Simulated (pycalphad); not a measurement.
Source of the numbers: pycalphad with the COST 507 light-alloy database (1999); pressure 1 atm. The data set is of 1999 and partly superseded. Kinetics are ignored, which matters at the lower temperatures.

Molar enthalpy of Mn-0.1426Al (wt.%) in equilibrium (SER reference):

```
T (K)  H (kJ/mol)  phases
-----  ----------  ------
1650        68.98  liquid
1600        66.58  liquid
1550        64.18  liquid
1500        48.89     bcc
1450        46.62     bcc
1350        38.19    β-Mn
1250        34.20    β-Mn
1150        30.32    β-Mn
1050        26.57    β-Mn
950         20.68    α-Mn
850         17.03    α-Mn
750         13.53    α-Mn
650         10.18    α-Mn
550          7.00    α-Mn
```

Cooling from 1550 K to 1500 K, across the freezing range, releases 15.3 kJ/mol, or 279 J/g. The slope is 48 J/(mol K) in the liquid and 46 J/(mol K) just below the solidus, where it includes any heat of precipitation. Liquidus 1521 K, solidus 1521 K. Changes were sought between steps of 50 K, so a narrower field can be missed.
